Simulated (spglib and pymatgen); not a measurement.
This cell was written in a non-standard basis with a shifted origin.

```yaml
crystal:
  lattice:
    - [0.00000, 0.00000, -5.35538]
    - [-6.48256, 6.48256, 0.00000]
    - [6.48256, 0.00000, 5.35538]
  atoms:
    - { symbol: Ni, position: [0.00353, 0.24174, 0.44987] }
    - { symbol: Ni, position: [0.50353, 0.24174, 0.44987] }
    - { symbol: P, position: [0.50353, 0.74174, 0.44987] }
    - { symbol: P, position: [0.00353, 0.74174, 0.44987] }
    - { symbol: Zr, position: [0.07660, 0.40320, 0.27294] }
    - { symbol: Zr, position: [0.75368, 0.90335, 0.95002] }
    - { symbol: Zr, position: [0.25368, 0.08028, 0.95002] }
    - { symbol: Zr, position: [0.57660, 0.90335, 0.27294] }
    - { symbol: Zr, position: [0.75338, 0.58013, 0.94972] }
    - { symbol: Zr, position: [0.93046, 0.58013, 0.62680] }
    - { symbol: Zr, position: [0.43046, 0.08028, 0.62680] }
    - { symbol: Zr, position: [0.25338, 0.40320, 0.94972] }
```

### Question
What is the symmetry of this crystal? Give space group, standard cell and sites.

### Answer
Tetragonal, point group 4/mmm, Pearson symbol tP12; the primitive cell holds 12 atoms. Sites, in one of the equivalent choices of origin:

Space group P4/mcc (No. 124); a = b = 6.483 Å, c = 5.355 Å, α = β = γ = 90.00°

```
atom  site  symmetry       x       y       z
----  ----  --------  ------  ------  ------
Zr      8m       m..  0.1615  0.3384  0.0000
Ni      2a       422  0.0000  0.0000  0.2500
P       2c       422  0.5000  0.5000  0.2500
```

Coordinates from mp-1103567 of the Materials Project (computed, not measured). Analysis: spglib and pymatgen, 0.01 Å.
